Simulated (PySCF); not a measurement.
A structure optimised at B3LYP-D3(BJ)/def2-SVP, used in a PySCF frequency run:

```xyz
5

Re     0.0000     0.0000    -0.2117
O     -1.3867     0.8006    -0.7919
O      1.3867     0.8006    -0.7919
O      0.0000    -1.6013    -0.7919
Cl     0.0000     0.0000     2.0521
```

### Question
Write its SMILES, formula and point group.

### Answer
[O]=[Re](=[O])(=[O])[Cl], ClO₃Re, C3v

### Question
What are its rotational constants (standard atomic weights)?

### Answer
4.1065, 2.0281, 2.0281 GHz
